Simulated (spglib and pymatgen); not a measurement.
Space group Cmcm (No. 63); a = 12.892 Å, b = 7.482 Å, c = 9.447 Å, α = 90.00°, β = 90.00°, γ = 90.00°

```tsv
atom	site	symmetry	x	y	z
Er	8g	..m	0.3357	0.3338	0.2500
Ga	4c	m2m	0.0000	0.1277	0.2500
Ga	16h	1	0.1666	0.1680	0.0782
Ga	8f	m..	0.0000	0.6658	0.0674
Ga	8g	..m	0.1044	0.4416	0.2500
Rh	8e	2..	0.3285	0.0000	0.0000
Rh	4a	2/m..	0.0000	0.0000	0.0000
```

Question: What layers does a cut along (010) meet, and what is the surface unit cell?

Answer: Surface mesh 9.447 Å × 12.892 Å, angle 90.0°, area 121.79 Å². The stacking repeats (up to a lateral shift) every 3.741 Å. Layers (atoms within 0.1 Å grouped), per mesh:

```csv
layer,height (Å),atoms,gap to next (Å)
1,0.01,Ga6 Er2,0.29
2,0.30,Ga,0.52
3,0.82,Ga2,0.44
4,1.26,Rh6,0.44
5,1.69,Ga2,0.52
6,2.21,Ga,0.29
7,2.51,Ga6 Er2,1.24
```

The structure is the DFT-relaxed one (GGA, GGA+U or r2SCAN) of Materials Project entry mp-1213067. By spglib and pymatgen, symprec 0.01 Å.
